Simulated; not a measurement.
A set of related cells and their band gap.

Cell A: B (P4₂/nnm), 50 atoms in the cell; this is a cell whose start was taken from, or built on, an entry of a structure database, and that this text hasn't matched to a measured one, k-point mesh 4×4×7 on the run's own vectors.
```xyz
50
Lattice="8.8425 0.0000 0.0000 0.0000 8.8425 0.0000 0.0000 0.0000 4.9464" Properties=species:S:1:pos:R:3 pbc="T T T"
B      2.9158     0.7632     2.0007
B      3.6581     7.3370     4.4739
B      5.9267     8.0793     2.0007
B      5.1844     1.5055     4.4739
B      2.9158     8.0793     2.9457
B      3.6581     1.5055     0.4725
B      5.9267     0.7632     2.9457
B      5.1844     7.3370     0.4725
B      1.5055     3.6581     0.4725
B      0.7632     5.9267     2.9457
B      7.3370     5.1844     0.4725
B      8.0793     2.9158     2.9457
B      1.5055     5.1844     4.4739
B      0.7632     2.9158     2.0007
B      7.3370     3.6581     4.4739
B      8.0793     5.9267     2.0007
B      2.0175     0.7319     0.4402
B      3.6894     6.4388     2.9134
B      6.8250     8.1106     0.4402
B      5.1531     2.4037     2.9134
B      2.0175     8.1106     4.5062
B      3.6894     2.4037     2.0330
B      6.8250     0.7319     4.5062
B      5.1531     6.4388     2.0330
B      2.4037     3.6894     2.0330
B      0.7319     6.8250     4.5062
B      6.4388     5.1531     2.0330
B      8.1106     2.0175     4.5062
B      2.4037     5.1531     2.9134
B      0.7319     2.0175     0.4402
B      6.4388     3.6894     2.9134
B      8.1106     6.8250     0.4402
B      1.1386     1.1386     1.9401
B      3.2826     5.5599     4.4133
B      7.7039     7.7039     1.9401
B      5.5599     3.2826     4.4133
B      1.1386     7.7039     3.0063
B      3.2826     3.2826     0.5331
B      7.7039     1.1386     3.0063
B      5.5599     5.5599     0.5331
B      2.1743     2.1743     2.8513
B      2.2469     6.5956     0.3781
B      6.6682     6.6682     2.8513
B      6.5956     2.2469     0.3781
B      2.1743     6.6682     2.0951
B      2.2469     2.2469     4.5683
B      6.6682     2.1743     2.0951
B      6.5956     6.5956     4.5683
B      0.0000     0.0000     2.4732
B      4.4212     4.4212     0.0000
```

Cell B: B (Pnnm), 28 atoms in the cell; this is a cell whose start was taken from, or built on, an entry of a structure database, and that this text hasn't matched to a measured one, k-point mesh 7×6×5 on the run's own vectors.
```
CELL_PARAMETERS angstrom
      5.04019     0.00000     0.00000
      0.00000     5.60767     0.00000
      0.00000     0.00000     6.92354
ATOMIC_POSITIONS crystal
  B  0.65280 0.90736 0.29100
  B  0.34720 0.09264 0.70900
  B  0.34720 0.09264 0.29100
  B  0.65280 0.90736 0.70900
  B  0.15280 0.59264 0.20900
  B  0.84720 0.40736 0.79100
  B  0.84720 0.40736 0.20900
  B  0.15280 0.59264 0.79100
  B  0.14793 0.77126 0.00000
  B  0.85207 0.22874 0.00000
  B  0.64793 0.72874 0.50000
  B  0.35207 0.27126 0.50000
  B  0.83565 0.99189 0.50000
  B  0.16435 0.00811 0.50000
  B  0.33565 0.50811 0.00000
  B  0.66435 0.49189 0.00000
  B  0.33938 0.78110 0.37436
  B  0.66062 0.21890 0.62564
  B  0.66062 0.21890 0.37436
  B  0.33938 0.78110 0.62564
  B  0.83938 0.71890 0.12564
  B  0.16062 0.28110 0.87436
  B  0.16062 0.28110 0.12564
  B  0.83938 0.71890 0.87436
  B  0.17015 0.52070 0.50000
  B  0.82985 0.47930 0.50000
  B  0.67015 0.97930 0.00000
  B  0.32985 0.02070 0.00000
```

Computed with an electronic-structure code (plane waves, PAW), its PAW set soft_1, cutoff 500 eV. The structures are at rest with PBE; other levels are single points on them. Neutral cells; Fermi-Dirac smearing of at most 0.05 eV in the solids, energies taken to zero width. The lattices are those relaxed with PBE, so at other levels the solids can be strained. Larger cells are relaxed from a start prepared with the learned potential CHGNet, on a coarser mesh till forces fall under 0.03 eV/Å, which some starts already meet. Cells are local rest points, mostly with their start's symmetry. A dispersion term ran beside these levels; it doesn't touch the electrons. Gaps are highest filled to lowest empty Kohn-Sham level on the run's k-point mesh, states of defects and surfaces included; edges off the mesh make the true gap smaller, and under 0.08 eV counts as none; a gap is called direct where the least direct separation is within 0.02 eV of it.

Problem. What does r2SCAN give for the band gap of each cell (eV)?

Solution. 
| system | r2SCAN |
|---|---|
| A | none |
| B | 1.71 |

With r2SCAN the value of B exceeds that of A by 1.71 eV.

The program is a quantum-chemistry and plane-wave code.
